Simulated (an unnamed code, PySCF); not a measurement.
Breaking a bond: SMILES CC=O (C₂H₄O). The C2–H7 bond (C2 also carries C, O; H7 carries nothing else) is varied alone, starting from the PBE0/def2-TZVP optimised geometry.

- RKS-B3LYP/6-31G* = restricted B3LYP/6-31G*, spherical d (PySCF)
- MRCISD+Q = FIC MRCISD+Q on CASSCF(2,2)/cc-pVTZ, frozen core (unnamed code)

Energies relative to the lowest point of each curve near equilibrium, in kJ/mol:

| R / Å | RKS-B3LYP/6-31G* |
|---|---|
| 0.95 | 54.4 |
| 1.06 | 4.8 |
| 1.09 | 0.9 |
| 1.11 | 0.0 |
| 1.14 | 0.7 |
| 1.18 | 4.9 |
| 1.65 | 155.5 |
| 1.83 | 216.7 |
| 2.02 | 274.6 |
| 2.26 | 337.8 |
| 3.00 | 471.5 |
| 3.32 | 507.8 |

What does MRCISD+Q give at the same points?

0.95: 49.1; 1.06: 3.5; 1.09: 0.4; 1.11: 0.0; 1.14: 1.4; 1.18: 6.5; 1.65: 163.1; 1.83: 222.3; 2.02: 273.9; 2.26: 322.8; 3.00: 388.5; 3.32: 396.0 (kJ/mol).

The restricted form behind RKS-B3LYP/6-31G* keeps the bonding electrons paired and can't separate into open-shell fragments.
